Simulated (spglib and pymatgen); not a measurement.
The cell below is in an arbitrary setting: basis, origin, orientation and order of atoms are not standard.

```cif
data_K3O8V2Yb
_chemical_formula_sum 'K3 O8 V2 Yb1'
_space_group_name_H-M_alt 'P 1'
_space_group_IT_number 1
_cell_length_a 12.99971
_cell_length_b 6.00690
_cell_length_c 7.79382
_cell_angle_alpha 90.000
_cell_angle_beta 126.837
_cell_angle_gamma 46.122
loop_
_space_group_symop_operation_xyz
  'x, y, z'
loop_
_atom_site_label
_atom_site_type_symbol
_atom_site_fract_x
_atom_site_fract_y
_atom_site_fract_z
_atom_site_occupancy
K1 K 0.61324 0.56671 0.18740 1
K2 K 0.27991 0.56671 0.23673 1
K3 K 0.94657 0.56671 0.21206 1
O1 O 0.61324 0.56671 0.85599 1
O2 O 0.59579 0.09288 0.18177 1
O3 O 0.77118 0.09288 0.71618 1
O4 O 0.29735 0.04054 0.24235 1
O5 O 0.27991 0.56671 0.56814 1
O6 O 0.12196 0.04054 0.70794 1
O7 O 0.77118 0.56671 0.71618 1
O8 O 0.12196 0.56671 0.70794 1
V1 V 0.61324 0.56671 0.63490 1
V2 V 0.27991 0.56671 0.78923 1
Yb1 Yb 0.94657 0.56671 0.71206 1
```

**Question.** Determine the space group and list the independent atoms.

**Answer.** Trigonal, point group -3m, Pearson symbol hP14; the primitive cell holds 14 atoms. Sites, in one of the equivalent choices of origin:

Space group P-3m1 (No. 164); a = 6.0069 Å, b = 6.0069 Å, c = 7.7938 Å, α = 90.00°, β = 90.00°, γ = 120.00°

```tsv
atom	site	symmetry	x	y	z
K	2d	3m.	0.6667	0.3333	0.3087
K	1a	-3m.	0.0000	0.0000	0.0000
Yb	1b	-3m.	0.0000	0.0000	0.5000
V	2d	3m.	0.3333	0.6667	0.2438
O	2d	3m.	0.3333	0.6667	0.0227
O	6i	.m.	0.1754	0.3508	0.3205
```

Structure: Materials Project mp-1104501, relaxed with DFT. (spglib and pymatgen; tolerance 0.01 Å.)
